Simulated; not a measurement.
Input and output of a self-consistent single point for the (111) slab of CaF2 (cut from a parent of space group no. 225; 9 atoms in the cell) (unnamed code).

Method: PBE (plane waves, PAW; the unnamed code).

The change in words: vacuum of 10 angstrom (first run: 14 Å). Reference geometry:
```
CaF2
1.0
    3.88011     0.00000     0.00000
    1.94005     3.36027     0.00000
    0.00000     0.00000    21.92019
Ca F
3 6
Direct
  0.00000   0.00000   0.35547
  0.33333   0.33333   0.50000
  0.66667   0.66667   0.64453
  0.66667   0.66667   0.31934
  0.33333   0.33333   0.39160
  0.00000   0.00000   0.46387
  0.66667   0.66667   0.53613
  0.33333   0.33333   0.60839
  0.00000   0.00000   0.68066
```

Reference input (self-consistent single point, DFT, PBE, plane waves, default PAW files): basis.ecutwfc = 420 eV; kpoints.mp_grid.grid = 7 7 1; hamiltonian.xc = pbe; hamiltonian.pseudopotentials = {kind: paw} (the program's default PAW files); scf.occupations.method = fermi_dirac; scf.occupations.width = 0.02 eV. This run's input differs from it in these lines:

Input for the unnamed code:
```diff
@@ -4,13 +4,13 @@
     - [1.94005400, 3.36027100, 0.00000000]
-    - [0.00000000, 0.00000000, 21.92019200]
+    - [0.00000000, 0.00000000, 17.92020400]
   atoms:
-    - { symbol: Ca, position: [0.00000000, 0.00000000, 0.35547100] }
+    - { symbol: Ca, position: [0.00000000, 0.00000000, 0.32321100] }
     - { symbol: Ca, position: [0.33333300, 0.33333300, 0.50000000] }
-    - { symbol: Ca, position: [0.66666700, 0.66666700, 0.64452900] }
-    - { symbol: F, position: [0.66666700, 0.66666700, 0.31934000] }
-    - { symbol: F, position: [0.33333300, 0.33333300, 0.39160200] }
-    - { symbol: F, position: [0.00000000, 0.00000000, 0.46386900] }
-    - { symbol: F, position: [0.66666700, 0.66666700, 0.53613100] }
-    - { symbol: F, position: [0.33333300, 0.33333300, 0.60839300] }
-    - { symbol: F, position: [0.00000000, 0.00000000, 0.68066000] }
+    - { symbol: Ca, position: [0.66666700, 0.66666700, 0.67678900] }
+    - { symbol: F, position: [0.66666700, 0.66666700, 0.27901500] }
+    - { symbol: F, position: [0.33333300, 0.33333300, 0.36740600] }
+    - { symbol: F, position: [0.00000000, 0.00000000, 0.45580400] }
+    - { symbol: F, position: [0.66666700, 0.66666700, 0.54419600] }
+    - { symbol: F, position: [0.33333300, 0.33333300, 0.63258800] }
+    - { symbol: F, position: [0.00000000, 0.00000000, 0.72098500] }
 basis:
```

Output, abridged:

```
SCF iter   1: F=—  HF=-10318.837680 eV  |F-HF|=—  |Δ(HF+E_count)|=         —  Δρ=9.19e-4  dr2=2.39e-3  ethr=1.77e-3  ⟨swp⟩=13.0  Hψ=2028  notcnv=0  defer=1
all-band conjugate gradients solve this SCF's bands
preconditioner: auto → Resta (q_TF=auto, 2.242 Å⁻¹)
SCF iter   2: F=—  HF=-10318.840239 eV  |F-HF|=—  |Δ(HF+E_count)|=   2.56e-3  Δρ=7.41e-4  dr2=1.05e-3  ethr=3.32e-6  ⟨swp⟩=4.0  Hψ=1030  notcnv=0  defer=27
   [... lines left out ...]
SCF iter   4: F=—  HF=-10318.840273 eV  |F-HF|=—  |Δ(HF+E_count)|=   1.03e-4  Δρ=1.18e-4  dr2=2.53e-5  ethr=2.09e-7  ⟨swp⟩=2.0  Hψ=514  notcnv=0  defer=27
SCF iter   5: F=—  HF=-10318.839781 eV  |F-HF|=—  |Δ(HF+E_count)|=   4.92e-4  Δρ=4.73e-5  dr2=3.54e-6  ethr=3.51e-8  ⟨swp⟩=2.2  Hψ=650  notcnv=0  defer=27
SCF iter   6: F=—  HF=-10318.839780 eV  |F-HF|=—  |Δ(HF+E_count)|=   5.87e-7  Δρ=1.30e-5  dr2=2.01e-7  ethr=4.92e-9  ⟨swp⟩=2.0  Hψ=588  notcnv=0  defer=27
SCF iter   7: F=-10318.839781 eV  HF=-10318.839781 eV  |F-HF|=2.13e-8  |Δ(HF+E_count)|=   3.22e-7  Δρ=4.44e-6  dr2=2.77e-8  ethr=1.39e-10  ⟨swp⟩=13.0  Hψ=1736  notcnv=0
SCF 1 converged in 7 iterations: F = -10318.839781 eV  dr2 = 2.77e-8
Free energy (F): -10318.839781 eV
Internal energy: -10318.839781 eV  (E = F + TS)
E sigma→0 (E₀):  -10318.839781 eV
Fermi energy:    1.297514 eV
--- Forces (eV/Å), atoms counted from 1 ---
  atom   1  Ca     0.00000000     0.00000000     0.06253384
  atom   2  Ca    -0.00000000     0.00000000     0.00000000
  atom   3  Ca     0.00000000    -0.00000000    -0.06253384
  atom   4  F      0.00000000    -0.00000000    -0.11334496
  atom   5  F      0.00000000     0.00000000     0.05294058
  atom   6  F     -0.00000000    -0.00000000    -0.06862502
  atom   7  F      0.00000000     0.00000000     0.06862502
  atom   8  F     -0.00000000    -0.00000000    -0.05294058
  atom   9  F     -0.00000000     0.00000000     0.11334496
--- Stress (GPa, compression-positive) ---
       -1.353667       0.000000       0.000000
        0.000000      -1.353667       0.000000
        0.000000       0.000000       0.243545
  P = ⅓ Tr σ = -0.8213 GPa (-8.213 kbar)
  The stress holds the Pulay correction. Without it, at fixed plane waves, as pw.x and ABINIT print it: P = -1.1246 GPa
```

The run converged in 7 iterations. Against the reference run the free energy is nearly the same (within 1 meV/atom), the largest force stays at 0.113 eV/Å and the gap on the mesh goes from 6.607 to 6.571 eV.

The starting cell has typed, rounded lattice constants, without a prior relaxation at this level. The slab is cut from that crystal, and its faces are unrelaxed. Its lattice was rescaled by up to half a per cent. Spin polarisation is off, though cut faces can carry moments; a gap of a slab can lie between surface states.
